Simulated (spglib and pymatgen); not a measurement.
## SrWO4 in I4₁/a

Space group I4₁/a, origin choice 1 (No. 88); a = 5.4402 Å, b = 5.4402 Å, c = 11.9398 Å, α = 90.00°, β = 90.00°, γ = 90.00°

```csv
atom,site,symmetry,x,y,z
Sr,4a,-4..,0.0000,0.0000,0.0000
W,4b,-4..,0.0000,0.0000,0.5000
O,16f,1,0.2644,0.1422,0.1670
```

Q: Can this crystal be polar, piezoelectric or chiral, and how many independent tensor components has it?

A: 
| Quantity | Value |
|---|---|
| Point group | 4/m |
| Centre of inversion | yes |
| Chiral (Sohncke) group | no |
| Spontaneous polarisation | forbidden |
| Dielectric tensor | 2 independent; non-zero ε11, ε22, ε33 |
| Piezoelectric tensor | all zero |
| Elastic tensor | 7 independent; non-zero C11, C12, C13, C16, C22, C23, C26, C33, C44, C55, C66 |

(Cartesian frame: a along x, b in the xy plane; Voigt indices.)

The structure is the DFT-relaxed one (GGA, GGA+U or r2SCAN) of Materials Project entry mp-19163. (spglib and pymatgen; tolerance 0.01 Å.)
